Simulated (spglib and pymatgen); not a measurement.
## Rb2NaYI6 structure problem

Space group Fm-3m (No. 225); a = 12.3307 Å, b = 12.3307 Å, c = 12.3307 Å, α = 90.00°, β = 90.00°, γ = 90.00°

| atom | site | symmetry | x | y | z |
|---|---|---|---|---|---|
| Rb | 8c | -43m | 0.2500 | 0.2500 | 0.2500 |
| Na | 4b | m-3m | 0.5000 | 0.5000 | 0.5000 |
| Y | 4a | m-3m | 0.0000 | 0.0000 | 0.0000 |
| I | 24e | 4m.m | 0.0000 | 0.0000 | 0.2450 |

Task: Which lines does a powder of this crystal give with Cu Kα1 radiation (λ = 1.54056 Å)?

Result: Simulated powder pattern, Cu Kα1, λ = 1.54056 Å (kinematic, ideal powder, no thermal factors, no anomalous dispersion; the 30 strongest lines at most, above 1 %, up to 2θ = 90°):

```tsv
2θ (°)	d (Å)	I/Imax (%)	hkl
12.42	7.119	6.2	(111)
14.35	6.165	16	(200)
23.91	3.718	1.7	(311)
24.99	3.560	100	(222)
28.94	3.083	85	(400)
32.44	2.757	8.4	(420)
37.88	2.373	2.2	(511)+(333)
41.39	2.180	63	(440)
43.38	2.084	1.7	(531)
44.03	2.055	4.5	(442)+(600)
48.96	1.859	46	(622)
51.29	1.780	22	(444)
52.99	1.727	1.4	(551)+(711)
53.55	1.710	2.1	(640)
59.97	1.541	10	(800)
62.01	1.495	2.5	(644)+(820)
65.99	1.414	19	(662)
67.94	1.379	28	(840)
69.85	1.345	1.6	(842)
75.48	1.258	21	(844)
80.51	1.192	1.2	(951)+(773)
80.96	1.187	14	(10 2 2)+(666)
84.57	1.145	1.6	(864)+(10 4 0)
89.94	1.090	6.9	(880)
```

Structure: Materials Project mp-1110767, relaxed with DFT. By spglib and pymatgen, symprec 0.01 Å.
